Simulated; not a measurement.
Species: sum formula MoOH, net charge 0, sextet state. The spin state was set by rule; other spins were not relaxed. SMILES: [OH][Mo]
Geometry: optimised at B3LYP-D3(BJ)/def2-TZVP.

Quantity: vertical electron affinity (to the quintet state of charge -1; a negative value means that the extra electron is unbound and the number depends on the basis; each state is the SCF solution reached for its spin; the UHF <S^2> is 6.63 for the quintet (pure: 6.00); for the quintet T1 is 0.081), in eV. Valence correlation only, unless marked. Open shells are spin-unrestricted. No spin-orbit coupling. The frozen core is the preceding noble-gas configuration, with the filled d and f shells of earlier blocks. Past Kr the def2 sets carry scalar-relativistic core potentials. Anions need diffuse functions: def2-D sets add few. 

```json
[
 {"level": "HF/def2-SVPD", "program": "unnamed code", "vertical electron affinity (eV)": "-0.36"},
 {"level": "HF/def2-QZVPPD", "program": "unnamed code", "vertical electron affinity (eV)": "-0.23"},
 {"level": "SVWN5/def2-TZVPD", "program": "unnamed code", "vertical electron affinity (eV)": "0.79"},
 {"level": "PBE/def2-TZVPD", "program": "unnamed code", "vertical electron affinity (eV)": "0.47"},
 {"level": "r2SCAN/def2-TZVPD", "program": "unnamed code", "vertical electron affinity (eV)": "0.33"},
 {"level": "B3LYP/def2-TZVPD", "program": "unnamed code", "vertical electron affinity (eV)": "0.69"},
 {"level": "PBE0/def2-TZVPD", "program": "unnamed code", "vertical electron affinity (eV)": "0.37"},
 {"level": "BHLYP/def2-TZVPD", "program": "unnamed code", "vertical electron affinity (eV)": "0.51"},
 {"level": "wB97M-V/def2-TZVPD", "program": "unnamed code", "vertical electron affinity (eV)": "0.63"},
 {"level": "wB97X-V/def2-TZVPD", "program": "unnamed code", "vertical electron affinity (eV)": "0.55"},
 {"level": "B2PLYP/def2-TZVPD", "program": "unnamed code", "vertical electron affinity (eV)": "0.51"},
 {"level": "MP2/def2-SVPD", "program": "unnamed code", "vertical electron affinity (eV)": "0.13"},
 {"level": "MP2/def2-TZVPPD", "program": "unnamed code", "vertical electron affinity (eV)": "0.17"},
 {"level": "MP2/def2-QZVPPD", "program": "unnamed code", "vertical electron affinity (eV)": "0.28"},
 {"level": "SCS-MP2/def2-TZVPPD", "program": "unnamed code", "vertical electron affinity (eV)": "0.27"},
 {"level": "SCS-MP2/def2-QZVPPD", "program": "unnamed code", "vertical electron affinity (eV)": "0.36"},
 {"level": "CCSD/def2-TZVPPD", "program": "unnamed code", "vertical electron affinity (eV)": "0.45"},
 {"level": "CCSD(T)/def2-SVPD", "program": "unnamed code", "vertical electron affinity (eV)": "0.51"},
 {"level": "CCSD(T)/def2-TZVPPD", "program": "unnamed code", "vertical electron affinity (eV)": "0.56"},
 {"level": "CCSD(T)/def2-QZVPPD", "program": "unnamed code", "vertical electron affinity (eV)": "0.68"}
]
```
